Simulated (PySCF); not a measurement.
Gas-phase reaction: 3 H₃SiOH + 2 O₃ → 3 SiO(OH)₂ + 6 H

Computed with PySCF (xtb for GFN2) and rigid-rotor harmonic-oscillator thermochemistry at 1 bar. † marks an energy on the PBE0/def2-TZVP geometry and frequencies; other levels use their own. CCSD(T) freezes the core. Open shells (unrestricted): H (multiplicity 2); the rest are closed-shell singlets. GFN2 has no spin-polarisation term. H₃SiOH, SiO(OH)₂: computed as isolated molecules; such fragments, hydroxides, amides, oligomers or adducts are transient or little studied in the gas. CCSD(T) isn't extrapolated to the basis-set limit. Strong static correlation: O₃. Warning, large T1 diagnostic: O₃ (CCSD(T)/def2-TZVPP†).

CCSD(T)/def2-TZVPP† gives ΔH°(298 K) = -549 kJ.

Task: What do ωB97M-V/def2-TZVP†, GFN2-xTB, r2SCAN/def2-TZVP† give?

Result: ωB97M-V/def2-TZVP†: -594 kJ; GFN2-xTB: -390 kJ; r2SCAN/def2-TZVP†: -523 kJ. For scale, ΔH°(298 K) is -549 kJ at this level, -594 kJ at ωB97M-V/def2-TZVP†, and runs from -1111 to -273 kJ over the 20 levels computed.
